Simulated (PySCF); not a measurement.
Gas-phase reaction: 3 AlCl₃.H₂O + 2 Al ⇌ Al(OH)₃ + AlH₃ + 3 AlCl₃

Method: PySCF energies plus ideal-gas RRHO corrections (1 bar). † marks an energy on the PBE0/def2-TZVP geometry and frequencies. CCSD(T) freezes the core. Open shells (unrestricted): Al (multiplicity 2, electronic degeneracy 6); the rest are closed-shell singlets. Spin-orbit splitting is ignored; it lowers the true energy and changes the entropy of Al. B3LYP is the form with VWN-RPA correlation. Adducts (AlCl₃.H₂O) have no counterpoise correction, and HF, PBE, BLYP, B3LYP and PBE0 lack dispersion. AlCl₃.H₂O, Al(OH)₃, AlH₃: computed as isolated molecules; such fragments, hydroxides, amides, oligomers or adducts are transient or little studied in the gas. CCSD(T) isn't extrapolated to the basis-set limit; its ΔH°(298 K) is -387.8 kJ in def2-SVP and -453.5 kJ in def2-TZVPP. The harmonic model lacks anharmonicity and excited electronic states, which grow with temperature; levels with a mode under 35 cm⁻¹ are left out. Soft modes under 120 cm⁻¹ make the harmonic entropy rough for AlCl₃.H₂O.

ΔH° and ΔS° at 298 K: B3LYP/def2-TZVP† -496 kJ, -9 J/K; BLYP/def2-TZVP† -509 kJ, -9 J/K; CCSD(T)/def2-SVP† -388 kJ, -9 J/K; CCSD(T)/def2-TZVPP† -454 kJ, -9 J/K.

Problem. With the heat capacities included, give log10 K (1 bar) at 800, 1200, 1400, 1600, 2500 K from B3LYP/def2-TZVP†, BLYP/def2-TZVP†, CCSD(T)/def2-SVP†, CCSD(T)/def2-TZVPP†.

Solution. 
```csv
T (K),B3LYP/def2-TZVP†,BLYP/def2-TZVP†,CCSD(T)/def2-SVP†,CCSD(T)/def2-TZVPP†
800,31.6,32.4,24.5,28.8
1200,20.6,21.1,15.8,18.7
1400,17.4,17.9,13.3,15.8
1600,15.0,15.4,11.5,13.6
2500,8.9,9.2,6.6,8.0
```
